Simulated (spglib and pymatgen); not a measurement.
Space group P2₁/m (No. 11); a = 11.0574 Å, b = 3.9933 Å, c = 21.5575 Å, α = γ = 90.00°, β = 101.31°

```csv
atom,site,symmetry,x,y,z
La,2e,m,0.3009,0.2500,0.2348
La,2e,m,0.9083,0.2500,0.1345
La,2e,m,0.6900,0.2500,0.2662
La,2e,m,0.2002,0.7500,0.5358
Tm,2e,m,0.5527,0.2500,0.5832
Tm,2e,m,0.0280,0.7500,0.3498
Tm,2e,m,0.1822,0.7500,0.0468
Tm,2e,m,0.5219,0.7500,0.0867
S,2e,m,0.0875,0.2500,0.9659
S,2e,m,0.2046,0.2500,0.6351
S,2e,m,0.2534,0.7500,0.3263
S,2e,m,0.6338,0.2500,0.0354
S,2e,m,0.4921,0.7500,0.2195
S,2e,m,0.2538,0.2500,0.8282
S,2e,m,0.1250,0.7500,0.1621
S,2e,m,0.3586,0.2500,0.4862
S,2e,m,0.0575,0.2500,0.4423
S,2e,m,0.9648,0.2500,0.2705
S,2e,m,0.5437,0.2500,0.3659
S,2e,m,0.3429,0.2500,0.0979
```

Question: Generate every atomic position in the conventional cell.

Answer: 40 atoms, in fractional coordinates:

```tsv
atom	x	y	z
La	0.3009	0.2500	0.2348
La	0.6991	0.7500	0.7652
La	0.0917	0.7500	0.8655
La	0.9083	0.2500	0.1345
La	0.3100	0.7500	0.7338
La	0.6900	0.2500	0.2662
La	0.2002	0.7500	0.5358
La	0.7998	0.2500	0.4642
Tm	0.4473	0.7500	0.4168
Tm	0.5527	0.2500	0.5832
Tm	0.0280	0.7500	0.3498
Tm	0.9720	0.2500	0.6502
Tm	0.1822	0.7500	0.0468
Tm	0.8178	0.2500	0.9532
Tm	0.4781	0.2500	0.9133
Tm	0.5219	0.7500	0.0867
S	0.0875	0.2500	0.9659
S	0.9125	0.7500	0.0341
S	0.2046	0.2500	0.6351
S	0.7954	0.7500	0.3649
S	0.2534	0.7500	0.3263
S	0.7466	0.2500	0.6737
S	0.3662	0.7500	0.9646
S	0.6338	0.2500	0.0354
S	0.4921	0.7500	0.2195
S	0.5079	0.2500	0.7805
S	0.2538	0.2500	0.8282
S	0.7462	0.7500	0.1718
S	0.1250	0.7500	0.1621
S	0.8750	0.2500	0.8379
S	0.3586	0.2500	0.4862
S	0.6414	0.7500	0.5138
S	0.0575	0.2500	0.4423
S	0.9425	0.7500	0.5577
S	0.0352	0.7500	0.7295
S	0.9648	0.2500	0.2705
S	0.4563	0.7500	0.6341
S	0.5437	0.2500	0.3659
S	0.3429	0.2500	0.0979
S	0.6571	0.7500	0.9021
```

Coordinates from mp-1199053 of the Materials Project (computed, not measured). (spglib and pymatgen; tolerance 0.01 Å.)
